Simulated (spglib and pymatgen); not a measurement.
Ca$_{5}$Co$_{3}$(SiO$_{4}$)$_{4}$: one structure

Space group P-1 (No. 2); a = 4.9417 Å, b = 6.5380 Å, c = 11.2697 Å, α = 88.43°, β = 89.26°, γ = 88.98°

| atom | site | symmetry | x | y | z |
|---|---|---|---|---|---|
| Ca | 1f | -1 | 0.5000 | 0.0000 | 0.5000 |
| Ca | 2i | 1 | 0.5191 | 0.7465 | 0.2200 |
| Ca | 2i | 1 | 0.0206 | 0.2533 | 0.2740 |
| Co | 1c | -1 | 0.0000 | 0.5000 | 0.0000 |
| Co | 1h | -1 | 0.5000 | 0.5000 | 0.5000 |
| Co | 1a | -1 | 0.0000 | 0.0000 | 0.0000 |
| Si | 2i | 1 | 0.0812 | 0.7339 | 0.4123 |
| Si | 2i | 1 | 0.5891 | 0.2511 | 0.0822 |
| O | 2i | 1 | 0.2493 | 0.2670 | 0.5865 |
| O | 2i | 1 | 0.2558 | 0.2534 | 0.0790 |
| O | 2i | 1 | 0.2016 | 0.9418 | 0.3434 |
| O | 2i | 1 | 0.7193 | 0.4507 | 0.1470 |
| O | 2i | 1 | 0.2332 | 0.5381 | 0.3475 |
| O | 2i | 1 | 0.7224 | 0.0457 | 0.1501 |
| O | 2i | 1 | 0.2536 | 0.7483 | 0.0503 |
| O | 2i | 1 | 0.2176 | 0.7308 | 0.5475 |

Primitive lattice vectors (Å):
```
 4.9417   0.0000   0.0000
 0.1164   6.5370   0.0000
 0.1452   0.3060  11.2646
```

Task: Give the reciprocal lattice vectors (with 2π) and the volume of the Brillouin zone.

Result: rows in 1/Å:
```
 1.2715  -0.0226  -0.0158
 0.0000   0.9612  -0.0261
 0.0000   0.0000   0.5578
```

Zone volume 0.6817 Å⁻³.

Task: How many irreducible k-points remain of a Γ-centred 6×4×2 mesh, with time reversal?

Result: 28 of 48.

Structure: Materials Project mp-1227139, relaxed with DFT. By spglib and pymatgen, symprec 0.01 Å.
